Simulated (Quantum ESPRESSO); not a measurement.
How field gradients follow strain in Tl2SnCl6 (Fm-3m)

```
SnTl2Cl6
1.0
    0.00000     5.00889     5.00889
    5.00889     0.00000     5.00889
    5.00889     5.00889     0.00000
Tl Sn Cl
2 1 6
Direct
  0.75000   0.75000   0.75000
  0.25000   0.25000   0.25000
  0.00000   0.00000   0.00000
  0.75457   0.75457   0.24543
  0.24543   0.24543   0.75457
  0.24543   0.75457   0.75457
  0.75457   0.24543   0.24543
  0.75457   0.24543   0.75457
  0.24543   0.75457   0.24543
```
The cell was made here from a computed Materials Project entry: atoms relaxed in the unchanged cell (PBE without dispersion, pw.x of a modified build of Quantum ESPRESSO, symmetry kept). The parent is Tl2SnCl6 in Fm-3m; whether this form has been observed was not checked. Stability against distortions was not tested.

The last row's change in full: strained by +2 % along the cube axis and by -1 % across it, atoms relaxed (PBE, pw.x of Quantum ESPRESSO); the other rows go along the same path.

Method: field gradients by PBE PAW (JTH datasets; density from pw.x of Quantum ESPRESSO, gradients reconstructed from it by a script), 25 Ha, k-mesh 4×4×4 through Γ. Values are those of the named site's first atom. Cores are frozen. Against all-electron runs on small test molecules, this scheme's |Vzz| missed by −3 to −9 % on Cl. Tl, Sn had no test against all-electron runs. Spin–orbit coupling is left out, a limit on Tl, Sn.

Unchanged cell: Vzz Tl (a.u.) = 0.000, Vzz Sn (a.u.) = 0.000, Vzz Cl1 (a.u.) = 1.578, Vzz Cl2 (a.u.) = 1.578.

Problem. How do these values move along the path (axial strain (%): -2, +2)?

Solution. 
```json
[
 {"axial strain (%)": "-2", "Vzz Tl (a.u.)": "-0.033", "Vzz Sn (a.u.)": "-0.122", "Vzz Cl1 (a.u.)": "1.638", "Vzz Cl2 (a.u.)": "1.549"},
 {"axial strain (%)": "0", "Vzz Tl (a.u.)": "0.000", "Vzz Sn (a.u.)": "0.000", "Vzz Cl1 (a.u.)": "1.578", "Vzz Cl2 (a.u.)": "1.578"},
 {"axial strain (%)": "+2", "Vzz Tl (a.u.)": "0.044", "Vzz Sn (a.u.)": "0.146", "Vzz Cl1 (a.u.)": "1.514", "Vzz Cl2 (a.u.)": "1.611"}
]
```

As single numbers, gradients under 0.02 a.u. lie near what cutoff and mesh leave (some 0.003 a.u. in our sweeps); these rows share cutoff and mesh counts, so their differences are steadier.
